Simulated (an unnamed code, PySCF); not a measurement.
Gas-phase reaction in SMILES: C=C/C=C\C + 3 C (CH4) -> 2 C=C (C2H4) [ethene] + 2 CC (C2H6)
Structures are relaxed separately at B3LYP-D3(BJ)/def2-TZVP in the unnamed code, one conformer each, not searched for the lowest. Unstable Hartree-Fock reference: C=C/C=C\C.
Geometry of the first species:
```xyz
13

C      2.3767    -0.1883     0.1609
C      1.0501    -0.3386     0.1786
C      0.1174     0.6739    -0.2797
C     -1.2188     0.5882    -0.2895
C     -2.0607    -0.5604     0.1651
H      3.0414    -0.9663     0.5113
H      2.8364     0.7220    -0.2065
H      0.6386    -1.2683     0.5559
H      0.5694     1.5897    -0.6497
H     -1.7699     1.4435    -0.6685
H     -2.7426    -0.2459     0.9609
H     -2.6871    -0.9258    -0.6541
H     -1.4742    -1.3980     0.5379
```

Property: bond separation energy (enthalpy at 298 K, with B3LYP-D3(BJ) rigid-rotor harmonic-oscillator terms from PySCF), in kJ/mol. Cores are frozen in the correlated levels unless marked. No spin-orbit coupling. Non-relativistic. Basis-set limits of correlation are two-point, X^-3; Hartree-Fock from the larger set. The bracket is a focal-point correction in the basis named.

```csv
level,program,bond separation energy (kJ/mol),minus last row
revPBE/def2-TZVPD,unnamed code,78.3,3.8
PBE0/def2-TZVPD,unnamed code,78.8,4.3
LC-wPBE/def2-TZVPD,unnamed code,69.4,-5.1
CCSD/STO-3G,unnamed code,59.3,-15.2
CCSD(T)/6-31G,unnamed code,70.5,-4.0
CCSD(T)/cc-pVTZ,unnamed code,72.9,-1.6
"RI-MP2/CBS(cc-pVTZ,cc-pVQZ)+[CCSD(T)-MP2]/cc-pVTZ",unnamed code,74.5,0.0
```
